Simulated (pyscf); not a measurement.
Thermochemistry of product channels of HN=Si: [singlet] + NH₂• on the doublet surface, in eV, from CCSD(T)/def2-TZVPP + ΔMP2(QZVPP) energies (ideal gas, 1 atm, RRHO with modes under 100 cm⁻¹ raised to 100, one conformer, R ln 2 for chiral ones without a mode under 150 cm⁻¹). Single points on ωB97X-D3(BJ)/def2-SVP structures (PySCF, gas phase). MP2 and CC: frozen core, UHF for open shells. ΔMP2 is the change of the MP2 total energy from the triple- to the quadruple-zeta basis.

```
products              ΔE  ΔH(298 K)  ΔG(298 K)  ΔG(900 K)
------------  ----------  ---------  ---------  ---------
[HN=Si–NH₂]•       -1.91      -1.80      -1.42      -0.66
[N=SiH–NH₂]•  (withheld)      -0.61      -0.22      +0.56
[HN–SiH=NH]•  (withheld)      -0.57      -0.15      +0.66
```

What belongs in the gaps?


- [N=SiH–NH₂]•, ΔE: -0.65
- [HN–SiH=NH]•, ΔE: -0.54

The channel to [N=SiH–NH₂]• turns unfavourable between 298 and 1200 K (ΔG from -0.22 eV to +0.93 eV). The channel to [HN–SiH=NH]• turns unfavourable between 298 and 1200 K (ΔG from -0.15 eV to +1.04 eV).

These are energies of the channels, which say nothing of barriers. The CCSD(T) − MP2 part came from the unnamed code, without density fitting, on the same reference. A UHF reference is spin-contaminated (<S²> up to 1.10), which harms MP2 most.
